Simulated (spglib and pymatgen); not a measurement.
Simulated powder pattern, Co Kα, λ = 1.79026 Å (kinematic, ideal powder, no thermal factors, no anomalous dispersion; the 14 strongest lines at most, above 1 %, up to 2θ = 90°):

```
2θ (°)  I/Imax (%)
------  ----------
11.37          100
17.13           31
28.92           15
32.82           15
33.05           18
33.22           20
33.43           20
33.45           17
33.47           16
34.66           31
35.16           30
35.47           32
40.05           22
40.29           41
```

### Question
Pick the candidate that matches the pattern.
A) KBaPSe4, Pnma (No. 62), a = 12.7145 Å, b = 7.1202 Å, c = 10.3159 Å, α = β = γ = 90.00°
B) K5BaTaP4, Cc (No. 9), a = 10.1900 Å, b = 17.8351 Å, c = 7.9966 Å, α = γ = 90.00°, β = 91.39°
C) K4Ba2SnBi4, Cm (No. 8), a = 19.7441 Å, b = 11.4984 Å, c = 8.5127 Å, α = γ = 90.00°, β = 91.10°
D) K4Ba2SnP4, Cc (No. 9), a = 10.4597 Å, b = 17.9706 Å, c = 7.8902 Å, α = γ = 90.00°, β = 91.48°

### Answer
D, K4Ba2SnP4, Cc (No. 9), a = 10.4597 Å, b = 17.9706 Å, c = 7.8902 Å, α = γ = 90.00°, β = 91.48°

Other candidates: K5BaTaP4, DFT-relaxed, Materials Project mp-1223894; KBaPSe4, DFT-relaxed, Materials Project mp-18156; K4Ba2SnBi4, DFT-relaxed, Materials Project mp-1224198.

Structure: Materials Project mp-1224114, relaxed with DFT. (spglib and pymatgen; tolerance 0.01 Å.)
